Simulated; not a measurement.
Complexes with O[SiH3] (SMILES), at minima found by a random search and relaxed with B3LYP-D3(BJ)/def2-TZVP or GFN2-xTB; rigid monomers, counterpoise for basis-set methods; #1 marks a second minimum.

Comparison levels: MP2/CBS(aug-cc-pV(D+d)Z, aug-cc-pV(T+d)Z) + ΔCCSD(T)/aug-cc-pV(D+d)Z for N ··· O[SiH3], CF ··· O[SiH3] #1, C ··· O[SiH3]; MP2/CBS(aug-cc-pV(T+d)Z, aug-cc-pV(Q+d)Z) + ΔCCSD(T)/aug-cc-pV(D+d)Z for Cl ··· O[SiH3] #1; MP2/CBS(def2-TZVPPD, def2-QZVPPD) + ΔCCSD(T)/def2-TZVPPD for Br ··· O[SiH3] #1. Inner cores are frozen. CBS: X⁻³ on the correlation energy.

Codes: the unnamed code. Each number belongs to the level named with it.

Problem. For which system is the interaction energy -9.04 kcal/mol at its comparison level?
A) N ··· O[SiH3]
B) Cl ··· O[SiH3] #1
C) Br ··· O[SiH3] #1
D) CF ··· O[SiH3] #1

Solution. A, N ··· O[SiH3]. The others have -1.23 (Cl ··· O[SiH3] #1), -4.48 (CF ··· O[SiH3] #1), -2.50 (Br ··· O[SiH3] #1)
